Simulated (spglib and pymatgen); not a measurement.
# Li₂CrF₆ in P2₁/c

Space group P2₁/c (No. 14); a = 4.6611 Å, b = 4.6737 Å, c = 10.1038 Å, α = 90.00°, β = 117.09°, γ = 90.00°

```tsv
atom	site	symmetry	x	y	z
Li	4e	1	0.6606	0.4813	0.1658
Cr	2a	-1	0.0000	0.0000	0.0000
F	4e	1	0.2788	0.2197	0.4996
F	4e	1	0.3442	0.8071	0.1512
F	4e	1	0.0399	0.6885	0.3473
```

Task: List all atoms of the conventional cell.

Result: 18 atoms, in fractional coordinates:

```tsv
atom	x	y	z
Li	0.3394	0.5187	0.8342
Li	0.3394	0.9813	0.3342
Li	0.6606	0.0187	0.6658
Li	0.6606	0.4813	0.1658
Cr	0.0000	0.0000	0.0000
Cr	0.0000	0.5000	0.5000
F	0.2788	0.2197	0.4996
F	0.2788	0.2803	0.9996
F	0.7212	0.7197	0.0004
F	0.7212	0.7803	0.5004
F	0.3442	0.6929	0.6512
F	0.3442	0.8071	0.1512
F	0.6558	0.1929	0.8488
F	0.6558	0.3071	0.3488
F	0.0399	0.6885	0.3473
F	0.0399	0.8115	0.8473
F	0.9601	0.1885	0.1527
F	0.9601	0.3115	0.6527
```

Coordinates from mp-1180673 of the Materials Project (computed, not measured). (spglib and pymatgen; tolerance 0.01 Å.)
